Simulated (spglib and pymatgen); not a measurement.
```yaml
crystal:
  lattice:
    - [7.57285, 0.00000, 0.00000]
    - [3.77455, 6.83108, 0.00000]
    - [3.49770, -0.87243, 9.77178]
  atoms:
    - { symbol: Rb, position: [0.92800, 0.06430, 0.82020] }
    - { symbol: Rb, position: [0.07200, 0.93570, 0.17980] }
    - { symbol: Rb, position: [0.75950, 0.73650, 0.50610] }
    - { symbol: Rb, position: [0.24050, 0.26350, 0.49390] }
    - { symbol: Rb, position: [0.39360, 0.56990, 0.86220] }
    - { symbol: Rb, position: [0.60640, 0.43010, 0.13780] }
    - { symbol: Rb, position: [0.93520, 0.54900, 0.82720] }
    - { symbol: Rb, position: [0.06480, 0.45100, 0.17280] }
    - { symbol: Pb, position: [0.40240, 0.05870, 0.87180] }
    - { symbol: Pb, position: [0.59760, 0.94130, 0.12820] }
    - { symbol: Pb, position: [0.30400, 0.70800, 0.47250] }
    - { symbol: Pb, position: [0.69600, 0.29200, 0.52750] }
    - { symbol: O, position: [0.06920, 0.21310, 0.98010] }
    - { symbol: O, position: [0.93080, 0.78690, 0.01990] }
    - { symbol: O, position: [0.50360, 0.19270, 0.99350] }
    - { symbol: O, position: [0.49640, 0.80730, 0.00650] }
    - { symbol: O, position: [0.19700, 0.59560, 0.35330] }
    - { symbol: O, position: [0.80300, 0.40440, 0.64670] }
    - { symbol: O, position: [0.65830, 0.51500, 0.37450] }
    - { symbol: O, position: [0.34170, 0.48500, 0.62550] }
```

Give the reciprocal lattice vectors (with 2π) and the volume of the Brillouin zone.

rows in 1/Å:
```
 0.8297  -0.4585  -0.3379
 0.0000   0.9198   0.0821
 0.0000   0.0000   0.6430
```

Zone volume 0.4907 Å⁻³.

Reduce the Γ-centred 6×5×4 Monkhorst–Pack mesh by symmetry and time reversal: how many points are left?

62 of 120.

Coordinates from mp-504598 of the Materials Project (computed, not measured). Analysis: spglib and pymatgen, 0.01 Å.
